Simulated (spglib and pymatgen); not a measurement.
Simulated powder pattern, Co Kα, λ = 1.79026 Å (kinematic, ideal powder, no thermal factors, no anomalous dispersion; the 14 strongest lines at most, above 1 %, up to 2θ = 90°):

```tsv
2θ (°)	I/Imax (%)
24.37	16
34.74	14
42.89	100
49.95	49
56.33	7.6
62.28	5.7
73.32	32
78.59	3.8
83.76	2.7
88.88	40
```

### Question
To which candidate does the pattern belong?
(A) GaS, R-3m, hexagonal axes (No. 166), a = b = 3.6036 Å, c = 23.9679 Å, α = β = 90.00°, γ = 120.00°
(B) DyGa6, P4/nbm, origin choice 1 (No. 125), a = b = 5.9137 Å, c = 7.4944 Å, α = β = γ = 90.00°
(C) DyGa3, Pm-3m (No. 221), a = b = c = 4.2402 Å, α = β = γ = 90.00°
(D) GaAs, F-43m (No. 216), a = b = c = 5.7502 Å, α = β = γ = 90.00°

### Answer
C, DyGa3, Pm-3m (No. 221), a = b = c = 4.2402 Å, α = β = γ = 90.00°

Other candidates: GaS, DFT-relaxed, Materials Project mp-9889; GaAs, DFT-relaxed, Materials Project mp-2534; DyGa6, DFT-relaxed, Materials Project mp-1104534.

Coordinates from mp-570291 of the Materials Project (computed, not measured). Analysis: spglib and pymatgen, 0.01 Å.
